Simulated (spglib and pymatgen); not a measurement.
Space group P4₂/mnm (No. 136); a = b = 7.2118 Å, c = 3.5267 Å, α = β = γ = 90.00°

| atom | site | symmetry | x | y | z |
|---|---|---|---|---|---|
| Sc | 2b | m.mm | 0.0000 | 0.0000 | 0.5000 |
| Fe | 8i | m.. | 0.0860 | 0.3387 | 0.0000 |
| P | 4g | m.2m | 0.2917 | 0.2917 | 0.5000 |

### Question
What layers does a cut along (100) meet, and what is the surface unit cell?

### Answer
Surface mesh 3.527 Å × 7.212 Å, angle 90.0°, area 25.43 Å². The stacking repeats (up to a lateral shift) every 7.212 Å. Layers (atoms within 0.1 Å grouped), per mesh:

```tsv
layer	height (Å)	atoms	gap to next (Å)
1	0.00	Fe	0.54
2	0.54	Fe	0.34
3	0.88	P	0.60
4	1.48	P	0.34
5	1.82	Fe	0.54
6	2.37	Fe	0.62
7	2.99	Sc	0.62
8	3.61	Fe	0.54
9	4.15	Fe	0.34
10	4.49	P	0.60
11	5.09	P	0.34
12	5.43	Fe	0.54
13	5.97	Fe	0.62
14	6.59	Sc	0.62
```

Structure: Materials Project mp-510133, relaxed with DFT. Analysis: spglib and pymatgen, 0.01 Å.
